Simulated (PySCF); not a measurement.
Calculation: B3LYP-D3(BJ)/def2-TZVP // PBE-D3(BJ)/def2-SVP (PySCF). Gas-phase values, no solvent. One relaxed conformer stands for a flexible species; it need not be the lowest. B3LYP has the VWN-RPA correlation part, as in Gaussian. 

Reference species: [Sc(N(CH3)2)(Br)2] (neutral, multiplicity 1).

- LUMO: -2.74 eV
- HOMO–LUMO gap: 4.13 eV
- coordination number: 5
- charge on the central atom (meta-Löwdin): 1.20 e

Changed species: [Sc(N(CH3)2)2(Br)] (1 of 3 N(CH3)2 replaced by Br; the reference has 2 of 3 N(CH3)2 replaced by Br).

Task: Predict the effect on the LUMO, HOMO–LUMO gap, coordination number and charge on the central atom (meta-Löwdin).

Result: the LUMO increases by 0.76 eV, to -1.98 eV; the HOMO–LUMO gap is nearly the same; the coordination number is nearly the same; the charge on the central atom (meta-Löwdin) decreases by 0.04 e, to 1.16 e.
